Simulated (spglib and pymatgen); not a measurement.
**GdMg₃: one structure**

```cif
data_Gd4Mg12
_chemical_formula_sum 'Gd4 Mg12'
_space_group_name_H-M_alt 'Fm-3m'
_space_group_IT_number 225
_space_group_name_Hall '-F 4 2 3'
_cell_length_a 7.32737
_cell_length_b 7.32737
_cell_length_c 7.32737
_cell_angle_alpha 90.000
_cell_angle_beta 90.000
_cell_angle_gamma 90.000
loop_
_atom_site_label
_atom_site_type_symbol
_atom_site_symmetry_multiplicity
_atom_site_Wyckoff_symbol
_atom_site_fract_x
_atom_site_fract_y
_atom_site_fract_z
_atom_site_occupancy
Gd1 Gd 4 a 0.00000 0.00000 0.00000 1
Mg1 Mg 8 c 0.25000 0.25000 0.25000 1
Mg2 Mg 4 b 0.50000 0.50000 0.50000 1
```

### Question
Which lines does a powder of this crystal give with Cu Kα radiation (λ = 1.54184 Å)?

### Answer
Simulated powder pattern, Cu Kα, λ = 1.54184 Å (kinematic, ideal powder, no thermal factors, no anomalous dispersion; the 30 strongest lines at most, above 1 %, up to 2θ = 90°):

```
2θ (°)  I/Imax (%)          hkl
------  ----------  -----------
21.00           70        (111)
24.29           37        (200)
34.62          100        (220)
40.85           40        (311)
42.75           12        (222)
49.78           18        (400)
54.59           17        (331)
56.14           16        (420)
62.05           36        (422)
66.28           13  (511)+(333)
73.05           11        (440)
76.99           13        (531)
78.29          7.6  (442)+(600)
83.43           15        (620)
87.25          4.8        (533)
88.52          4.7        (622)
```

Structure: Materials Project mp-20534, relaxed with DFT. Analysis: spglib and pymatgen, 0.01 Å.
